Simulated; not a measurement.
The program is run on a (001) slab of Tc (cut from a parent of space group no. 194; 4 atoms in the cell), and the run fails. The aim is a self-consistent single point with DFT, PBEsol, plane waves, default PAW files made with PBE.

Cell that was meant: a = 2.7336 Å, b = 2.7336 Å, c = 18.5924 Å, α = 90.00°, β = 90.00°, γ = 120.00°.

Part of the input:

Input for the program:
```yaml
# Tc5
crystal:
  lattice:
    - [2.73357000, 0.00000000, 0.00000000]
[...]
    - { symbol: Tc, position_ang: [1.36678637, 0.78911288, 8.19750071] }
    - { symbol: Tc, position_ang: [-0.00000137, 1.57822812, 10.39489929] }
    - { symbol: Tc, position_ang: [1.36678637, 0.78911288, 12.59239082] }
    - { symbol: Tc, position_ang: [-0.00000137, 1.57822812, 10.39489929] }
kpoints:
  mp_grid: { grid: [14, 14, 1] }
hamiltonian:
```

Output, abridged:

```
Error: atoms 2 (Tc) and 4 (Tc) coincide: fractional positions [0.33333299830705776, 0.6666669989663508, 0.5590940002366559] and [0.33333299830705776, 0.6666669989663508, 0.5590940002366559] are 0.00e0 Å apart, within the symmetry tolerance 1e-5 (fractional) on every axis — remove the duplicate or separate the sites (indices count the expanded atom list at the failing check: the typed cell's during the `space_group:` round-trip, otherwise the final one with `supercell:` and `defects:` applied)
```

Question: From the messages shown, name the fault and mend the input.

Answer: The fault is one atom entered twice; here the program stops on it instead of giving results. To fix it, remove the duplicate atom. The program stopped before any SCF iteration.

An input that runs soundly differs in these lines (not the only fix; some lines may just follow from the change or write a value another way):
```diff
-# Tc5
+# Tc
-    - { symbol: Tc, position_ang: [-0.00000137, 1.57822812, 10.39489929] }
```

With that input, the run converged in 9 iterations: free energy E − TS (on the zero of these files) -21348.3931 eV; Fermi level (on the code's own zero) 8.10 eV; pressure averaged over the cell with its vacuum -7.47 GPa; largest force (vector length) 1.651 eV/Å (DFT, PBEsol, plane waves, default PAW files made with PBE).

On the sound input: the starting cell comes from a database of computed structures (which also holds hypothetical and non-ambient phases and stackings), without a prior relaxation at this level. The slab is cut from that crystal, and its faces are unrelaxed. Its lattice was rescaled in the plane by a random factor within 2.5 % of one. Spin polarisation is off. Forces in this geometry exceed 1 eV/Å.
